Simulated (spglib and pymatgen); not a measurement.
**TlPbF₇ structure problem**

Space group P2₁/c (No. 14); a = 8.7885 Å, b = 5.4584 Å, c = 12.2428 Å, α = γ = 90.00°, β = 117.38°

| atom | site | symmetry | x | y | z |
|---|---|---|---|---|---|
| Tl | 4e | 1 | 0.1865 | 0.7379 | 0.2661 |
| Pb | 4e | 1 | 0.2682 | 0.2344 | 0.0409 |
| F | 4e | 1 | 0.2965 | 0.0639 | 0.4086 |
| F | 4e | 1 | 0.2979 | 0.5333 | 0.1532 |
| F | 4e | 1 | 0.2739 | 0.0387 | 0.1907 |
| F | 4e | 1 | 0.5307 | 0.1676 | 0.1206 |
| F | 4e | 1 | 0.7641 | 0.1055 | 0.0453 |
| F | 4e | 1 | 0.0033 | 0.2464 | 0.4459 |
| F | 4e | 1 | 0.0432 | 0.3934 | 0.2337 |

### Question
With the formal charges Tl +3, Pb +4, F -1, give the electrostatic site potentials and the Ewald energy per formula unit.

### Answer
Ewald energy -155.58 eV per TlPbF7 (-15011 kJ/mol). Potentials: Tl (4e) -28.54 V, Pb (4e) -35.55 V, F (4e at 0.296, 0.064, 0.409) 11.71 V, F (4e at 0.298, 0.533, 0.153) 11.65 V, F (4e at 0.274, 0.039, 0.191) 11.99 V, F (4e at 0.531, 0.168, 0.121) 11.69 V, F (4e at 0.764, 0.106, 0.045) 12.18 V, F (4e at 0.003, 0.246, 0.446) 12.63 V, F (4e at 0.043, 0.393, 0.234) 11.49 V (zero of potential: the cell average). This is the point-charge term alone, without repulsion, polarisation or covalency.

The structure is the DFT-relaxed one (GGA, GGA+U or r2SCAN) of Materials Project entry mp-1208131. Analysis: spglib and pymatgen, 0.01 Å.
